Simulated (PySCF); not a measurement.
ReO3Cl, SMILES [O]=[Re](=[O])(=[O])[Cl], multiplicity 1. Atoms are numbered in the order given.

```xyz
5

Re     0.0000     0.0000    -0.2117
O     -1.3867     0.8006    -0.7919
O      1.3867     0.8006    -0.7919
O      0.0000    -1.6013    -0.7919
Cl     0.0000     0.0000     2.0521
```

Geometry optimised at B3LYP-D3(BJ)/def2-SVP. The spin state was assumed, not searched. The isomer is the one that the SMILES or the coordinates give; other isomers of the formula were not compared. The def2 effective core potentials stand for the cores of Re; spin–orbit coupling is left out.

Method: CAM-B3LYP/def2-TZVP run with PySCF.

ESP charges are fitted to the potential on shells at 1.4 to 2.0 van der Waals radii. Atomic charges (e):

```tsv
atom	Löwdin	Mulliken	ESP fit
Re1	0.72	1.51	1.03
O2	-0.27	-0.42	-0.32
O3	-0.27	-0.42	-0.32
O4	-0.27	-0.42	-0.32
Cl5	0.10	-0.24	-0.08
```
